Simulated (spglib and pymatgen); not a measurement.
**SiBr$_{2}$: one structure**

Space group C2/c (No. 15); a = 18.6920 Å, b = 10.2729 Å, c = 14.6611 Å, α = γ = 90.00°, β = 110.00°

| atom | site | symmetry | x | y | z |
|---|---|---|---|---|---|
| Si | 8f | 1 | 0.3450 | 0.1025 | 0.0779 |
| Si | 8f | 1 | 0.2171 | 0.0386 | 0.0042 |
| Si | 8f | 1 | 0.3730 | 0.2954 | 0.0094 |
| Br | 8f | 1 | 0.3634 | 0.1358 | 0.2336 |
| Br | 8f | 1 | 0.1953 | 0.1245 | 0.5898 |
| Br | 8f | 1 | 0.2009 | 0.0214 | 0.3532 |
| Br | 8f | 1 | 0.1270 | 0.2551 | 0.1376 |
| Br | 8f | 1 | 0.4855 | 0.3699 | 0.1009 |
| Br | 8f | 1 | 0.0798 | 0.4446 | 0.4386 |

Primitive lattice vectors (Å):
```
 9.3460  -5.1365   0.0000
 9.3460   5.1365   0.0000
-5.0155   0.0000  13.7765
```

Problem. Give the reciprocal lattice vectors (with 2π) and the volume of the Brillouin zone.

Solution. rows in 1/Å:
```
 0.3361  -0.6116   0.1224
 0.3361   0.6116   0.1224
 0.0000   0.0000   0.4561
```

Zone volume 0.1875 Å⁻³.

Problem. How many irreducible k-points remain of a Γ-centred 4×4×2 mesh, with time reversal?

Solution. 14 of 32.

Coordinates from mp-1195825 of the Materials Project (computed, not measured). Analysis: spglib and pymatgen, 0.01 Å.
